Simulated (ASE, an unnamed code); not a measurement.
# Forces and charges in random rock-salt alloy of NbC and TiC (64 atoms), part 2 of 2

Aim: energy, forces, charges and density of states of random rock-salt alloy of NbC and TiC (64 atoms) at a fixed geometry.

unnamed code; Kohn-Sham DFT, r2SCAN, PAW (set soft_2), plane waves.

The cell: 28 Ti, 32 C and 4 Nb. The host structure and its lattice constant were typed by rule, without a check against the phase diagram.

So far: The starting structure; Plane-wave single point.

### Step 2. Plane-wave single point (continued)

Electrostatic potential energy in the ac plane at fractional y = 0.244, with atoms of Ti and C and Nb within 0.2 Å of it. With pseudopotentials it is smooth inside the atoms' cores, unlike the true potential.

Ten even steps from '_' (-62 eV) to '@' (15 eV), each cell a mean:
```
..**@@%%**++++++##@@%%--::**@@%%==____..**@@%%--
##@@@@@@##****##%%@@@@%%##@@@@@@##==--++%%@@@@%%
@@@@@@@@@@%%%%@@@@@@@@@@%%@@@@@@@@%%##%%@@@@@@@@
##%%@@@@@@@@%%@@@@@@%%**++##%%@@@@@@%%@@@@@@%%##
++**%%@@@@**==##@@%%++....--##@@%%++==%%@@@@##++
==++##@@##::__==%%##--____..**%%##..__++@@%%**++
++++##@@%%==::**@@%%==____::**@@##--::**@@%%**++
**##%%@@@@%%##@@@@@@##==--++%%@@@@%%##@@@@@@%%**
%%@@@@@@@@@@@@@@@@@@@@%%##%%@@@@@@@@@@@@@@@@@@@@
@@@@@@@@%%****##%%@@@@@@%%@@@@@@%%####%%@@@@@@@@
==##@@%%++::..--##@@@@**++##@@@@##++++**%%@@@@**
__==%%%%--____..++%%##::__==@@%%**====++##@@##..
::**@@%%==____..**@@%%--..**@@%%**++++++##@@%%--
##@@@@@@##==--++%%@@@@%%##@@@@@@%%****##%%@@@@%%
@@@@@@@@@@%%##%%@@@@@@@@@@@@@@@@@@%%%%@@@@@@@@@@
##%%@@@@@@@@%%@@@@@@%%####%%@@@@@@@@@@@@@@@@%%##
++**%%@@@@++==##@@@@##++++**%%@@%%++==##@@@@##++
==++##@@##::__==%%%%**++==++##@@##..__++@@%%**==
++++##@@%%==::**@@%%**++++++##@@%%--::**@@%%**++
**##%%@@@@%%%%@@@@@@%%****##%%@@@@%%##@@@@@@%%**
%%@@@@@@@@@@@@@@@@@@@@%%%%@@@@@@@@@@%%@@@@@@@@%%
@@@@@@@@%%####%%@@@@@@@@%%@@@@@@%%**++##%%@@@@@@
++##@@@@##++++**%%@@@@++==##@@%%++::..--##@@@@**
__==@@%%**====++##@@##..__==%%%%--____..++%%##::
```
Columns run along a (8.7 Å; values clipped at the 3rd and 97th percentile), rows up along c (8.7 Å). Atoms in or near the plane, at fractional coordinates: Ti at (0.00, 0.25), C at (0.25, 0.25), Ti at (0.25, 0.00), C at (0.00, 0.00), Ti at (0.00, 0.75), C at (0.25, 0.75), Nb at (0.25, 0.50), C at (0.00, 0.50), Ti at (0.50, 0.25), C at (0.75, 0.25), Nb at (0.75, 0.00), C at (0.50, 0.00), Nb at (0.50, 0.75), C at (0.74, 0.75) and more.

Mean Löwdin charges: C -0.83, Nb +0.72, Ti +0.90 e (they miss 0.31 % of the electrons, so they add up to more than the cell's charge). The charge on C changes by +0.035 e for each Nb neighbour that takes the place of another kind, on average. Within 0.4 eV of the Fermi level the largest share is Ti d (67 % of the projected weight).

### Step 3. Distances and neighbours

These statistics describe the geometry on which the runs were made.

Density 5.30 g/cm³, 10.26 Å³ an atom.

g(r), total and by pair (bins of 0.2 Å):

```
r (Å)  total   C-C   C-Ti   C-Nb  Ti-Ti  Ti-Nb  Nb-Nb
 2.00   0.03  0.00   0.07   0.00   0.00   0.00   0.00
 2.20   5.16  0.00  10.32  10.38   0.00   0.00   0.00
 2.40   0.00  0.00   0.00   0.00   0.00   0.00   0.00
 2.60   0.00  0.00   0.00   0.00   0.00   0.00   0.00
 2.80   0.00  0.00   0.00   0.00   0.00   0.00   0.00
 3.00   4.35  8.71   0.00   0.00   8.60   9.20   6.90
 3.20   0.83  1.67   0.00   0.00   1.70   1.67   0.00
 3.40   0.00  0.00   0.00   0.00   0.00   0.00   0.00
 3.60   0.01  0.00   0.02   0.00   0.00   0.00   0.00
 3.80   2.30  0.00   4.59   4.62   0.00   0.00   0.00
 4.00   0.00  0.00   0.00   0.00   0.00   0.00   0.00
 4.20   0.06  0.14   0.00   0.00   0.11   0.00   0.00
 4.40   1.24  2.45   0.00   0.00   2.43   2.96   0.00
 4.60   0.00  0.00   0.00   0.00   0.00   0.00   0.00
 4.80   3.88  0.00   7.79   7.54   0.00   0.00   0.00
 5.00   0.27  0.00   0.52   0.76   0.00   0.00   0.00
 5.20   0.77  1.80   0.00   0.00   1.27   1.34   1.18
 5.40   2.69  5.10   0.00   0.00   5.62   5.90   3.44
 5.60   0.00  0.00   0.00   0.00   0.00   0.00   0.00
 5.80   0.00  0.00   0.00   0.00   0.00   0.00   0.00
 6.00   0.06  0.10   0.00   0.00   0.07   0.32   0.00
 6.20   1.24  2.50   0.00   0.00   2.54   2.16   3.46
 6.40   0.77  0.00   1.55   1.46   0.00   0.00   0.00
 6.60   2.11  0.00   4.21   4.30   0.00   0.00   0.00
 6.80   1.76  3.40   0.00   0.00   3.55   4.11   2.10
 7.00   0.31  0.74   0.00   0.00   0.57   0.24   0.68
 7.20   1.89  0.00   3.78   3.77   0.00   0.00   0.00
 7.40   0.10  0.24   0.00   0.00   0.17   0.08   0.58
```

Bonds by pair of elements; cutoffs follow the first minimum of g(r), held within bounds set by covalent radii, and pairs that aren't listed don't count as bonded:

```
pair A-B  cutoff (Å)  bonds  mean length (Å)  spread (Å)  shortest (Å)  B about A  A about B
    C-Ti        2.76    168             2.17       0.026          2.10       5.25          6
    C-Nb        2.81     24             2.17       0.024          2.12       0.75          6
```

How many atoms have how many bonded neighbours:

```
element  mean   6
      C     6  32
     Nb     6   4
     Ti     6  28
```

Bond angles (no mean is given where the spread exceeds 20°):

```
  angle  count  mean (°)  spread (°)
 C-Ti-C    420         -           -
Ti-C-Ti    364         -           -
Nb-C-Ti    112         -           -
 C-Nb-C     60         -           -
Nb-C-Nb      4      90.2           1
```

For some of the pairs, g(r) has its first main peak near 3.07 Å (C-C), 2.17 Å (C-Ti), 2.17 Å (C-Nb), 3.07 Å (Ti-Ti) and 3.07 Å (Ti-Nb). By these cutoffs all C atoms have 6, all Nb atoms have 6 and all Ti atoms have 6 bonded neighbours.

Local excerpt of 8 atoms (numbers count through the whole input) about Ti63, which bears the longest force; x, y, z are measured from there.

```
atom      x      y      z  distance (Å)  bonds  Löwdin charge (e)     Fx     Fy  Fz (eV/Å)
Ti63   0.00   0.00   0.00          0.00      6               0.90  -0.29  -1.23       0.65
 C42  -0.01   2.13   0.00          2.13      6              -0.86   0.02  -0.17      -0.17
 C32   2.14  -0.06   0.01          2.14      6              -0.82   0.55   0.05       0.22
 C52   0.00  -0.06  -2.14          2.15      6              -0.82  -0.63  -0.08      -0.32
 C64  -2.17  -0.08   0.04          2.17      6              -0.86  -0.18   0.22      -0.55
 C60   0.03  -0.07   2.19          2.19      6              -0.85  -0.32   0.15      -0.10
 C58  -0.01  -2.24   0.04          2.24      6              -0.85   0.08  -0.10      -0.54
Ti45   0.01   2.11   2.16          3.02      6               0.90  -0.07  -0.66       0.38
```

The column of bonds counts only the pairs C-Ti within 2.76 Å, C-Nb within 2.81 Å; other neighbours, such as metal atoms beside each other in a compound, aren't counted, and periodic images can show an atom twice.

### Step 4. Results

```
free energy per atom       : -1507.6936 eV/atom
density                    : 5.301 g/cm³
pressure                   : 0.8422 GPa
r.m.s. force component     : 0.4053 eV/Å
wall time of the 1 DFT run : 68 s
```

**Reading.** 4 levels are partly filled, by over 2 % (on the run's k-points): no clear gap opens at this level. By these cutoffs all C atoms have 6, all Nb atoms have 6 and all Ti atoms have 6 bonded neighbours.

What to keep in mind: The geometry was built by rule, was displaced at random and isn't relaxed at this level: its force components are 0.41 eV/Å r.m.s.

Wall times in the study that this comes from, which may hold more runs than are used here (Ti7NbC8, 64 atoms), on shared hosts:

| program | run | level | k-mesh | cutoff | hardware | wall time |
| --- | --- | --- | --- | --- | --- | --- |
| ASE | building the cell | – | – | – | 1 thread of Intel Xeon at 2.80GHz (Skylake/Cascade Lake) | 0.95 s |
| unnamed code | SCF and DOS | r2SCAN | 2×2×2 | 500 eV | 8 threads of Arm Neoverse V2 | 68 s |

[Logs are printed without paths, hosts, clocks, repeated set-up lines and the standing remarks that a program may print on its own settings, such as how far it seeks lower states.]

[Hosts, paths, dates, database ids (printed as entryN), source tags and the programs' standing remarks are cut or masked in the printed files.]
